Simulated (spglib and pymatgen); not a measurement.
```yaml
crystal:
  lattice:
    - [4.44586, 0.00000, 0.00000]
    - [0.00000, 4.44586, 0.00000]
    - [0.00000, 0.00000, 4.44586]
  atoms:
    - { symbol: Mg, position: [0.50000, 0.50000, 0.00000] }
    - { symbol: Mg, position: [0.00000, 0.50000, 0.50000] }
    - { symbol: Mg, position: [0.50000, 0.00000, 0.50000] }
    - { symbol: Sn, position: [0.00000, 0.00000, 0.00000] }
```

Task: Compute the reciprocal basis b1, b2, b3 (a_i·b_j = 2π δ_ij).

Result: rows in 1/Å:
```
1.4133  0.0000  0.0000
0.0000  1.4133  0.0000
0.0000  0.0000  1.4133
```

Zone volume 2.823 Å⁻³.

Task: Reduce the Γ-centred 10×10×10 Monkhorst–Pack mesh by symmetry and time reversal: how many points are left?

Result: 56 of 1000.

The structure is the DFT-relaxed one (GGA, GGA+U or r2SCAN) of Materials Project entry mp-978294. Analysis: spglib and pymatgen, 0.01 Å.
